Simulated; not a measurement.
Relaxation path of BH3(SMe2) (multiplicity 3). Level of theory: PBE0/def2-TZVP, unrestricted as run.

```xyz
13

B      1.3587     0.3277     1.0513
H      1.9756    -0.5591     1.3365
H      1.7024     0.8564     0.0038
H      1.1532     1.0891     1.9416
C     -0.1012    -1.3858    -0.8353
S     -0.3956    -0.4438     0.6716
C     -1.2663     1.0120    -0.1193
H      0.4345    -0.8164    -1.5502
H     -1.0402    -1.7230    -1.2567
H      0.4761    -2.2458    -0.4966
H     -0.6143     1.4518    -0.8634
H     -1.4636     1.7464     0.6535
H     -2.2193     0.6905    -0.5368
```
Charge 0, spin multiplicity 3.

Energy above the end point at the optimiser's evaluations (trial steps that it rejected included):

```tsv
evaluation	kcal/mol
1	69.44
10	1.02
20	0.50
29	0.31
38	0.27
48	0.23
57	0.20
67	0.16
76	0.11
85	0.04
95	0.00
104	0.00
```

Distances along the way (Å):

| evaluation | H8–H12 | S6–C7 |
|---|---|---|
| 1 | 3.88 | 1.87 |
| 21 | 3.77 | 4.07 |
| 42 | 3.18 | 4.24 |
| 62 | 2.87 | 4.48 |
| 83 | 2.72 | 4.70 |
| 104 | 2.72 | 4.79 |

Outcome: it ends as a complex of CH6BS + CH3 (closest contact H8···H12 2.7 Å); minimum of the loosely bound pieces (C1). Which piece holds the spin is not read from the run. Distances between the pieces and their soft modes are only loosely converged. At this level the state lies 71.5 kcal/mol above the end found at multiplicity 1. <S²> = 2.01.
